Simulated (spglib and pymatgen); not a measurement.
```cif
data_Fe4Zr8
_chemical_formula_sum 'Zr8 Fe4'
_space_group_name_H-M_alt 'I4/mcm'
_space_group_IT_number 140
_space_group_name_Hall '-I 4 2c'
_cell_length_a 6.22206
_cell_length_b 6.22206
_cell_length_c 5.74916
_cell_angle_alpha 90.000
_cell_angle_beta 90.000
_cell_angle_gamma 90.000
loop_
_atom_site_label
_atom_site_type_symbol
_atom_site_symmetry_multiplicity
_atom_site_Wyckoff_symbol
_atom_site_fract_x
_atom_site_fract_y
_atom_site_fract_z
_atom_site_occupancy
Zr1 Zr 8 h 0.31915 0.18085 0.00000 1
Fe1 Fe 4 a 0.00000 0.00000 0.25000 1
```

Q: Decompose the zone-centre vibrations into irreducible representations and say which are IR or Raman active.

A: Point group 4/mmm, 6 atoms in the primitive cell, 18 modes. Γ = A1g + 2A2g + B1g + B2g + 2Eg + 2A2u + B1u + 3Eu. Acoustic: A2u + Eu. IR active: A2u + 2Eu. Raman active: A1g + B1g + B2g + 2Eg. Silent: 2A2g + B1u. (Labels as in phonopy's character tables, standard setting.)

Coordinates from mp-1159 of the Materials Project (computed, not measured). Analysis: spglib and pymatgen, 0.01 Å.
